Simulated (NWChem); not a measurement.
|  | SMILES | formula | geometry optimised at |
|---|---|---|---|
| A | C=C(Cl)[SiH2]F | C2H4ClFSi | PBE0/def2-SVP |
| B | [Cl][Au] | AuCl | PBE0/def2-SVP |
| C | C(=C/Cl)/[SiH2]F | C2H4ClFSi | PBE0/def2-SVP |
| D | [O]=[Mg] | MgO | PBE-D3(BJ)/def2-SVP |

### Question
Rank by dipole moment, lowest first, as NWChem gives it at PBE/def2-TZVP; def2 core potentials past Kr. Flexible species stand in one conformer each, which need not be the lowest.

### Answer
A (0.47 D), C (1.60 D), B (3.29 D), D (6.99 D)
